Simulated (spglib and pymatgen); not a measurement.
Space group Fm-3m (No. 225); a = b = c = 6.163 Å, α = β = γ = 90.00°

```json
[
 {"atom": "Li", "site": "8c", "symmetry": "-43m", "x": "0.2500", "y": "0.2500", "z": "0.2500"},
 {"atom": "Li", "site": "4b", "symmetry": "m-3m", "x": "0.5000", "y": "0.5000", "z": "0.5000"},
 {"atom": "Ge", "site": "4a", "symmetry": "m-3m", "x": "0.0000", "y": "0.0000", "z": "0.0000"}
]
```

Question: Which lines does a powder of this crystal give with Cu Kα radiation (λ = 1.54184 Å)?

Answer: Simulated powder pattern, Cu Kα, λ = 1.54184 Å (kinematic, ideal powder, no thermal factors, no anomalous dispersion; the 30 strongest lines at most, above 1 %, up to 2θ = 90°):

| 2θ (°) | d (Å) | I/Imax (%) | hkl |
|---|---|---|---|
| 25.03 | 3.558 | 100 | (111) |
| 28.98 | 3.081 | 52 | (200) |
| 41.44 | 2.179 | 65 | (220) |
| 49.03 | 1.858 | 48 | (311) |
| 51.36 | 1.779 | 14 | (222) |
| 60.05 | 1.541 | 11 | (400) |
| 66.09 | 1.414 | 19 | (331) |
| 68.03 | 1.378 | 17 | (420) |
| 75.59 | 1.258 | 21 | (422) |
| 81.09 | 1.186 | 14 | (511)+(333) |

Structure: Materials Project mp-867342, relaxed with DFT. Analysis: spglib and pymatgen, 0.01 Å.
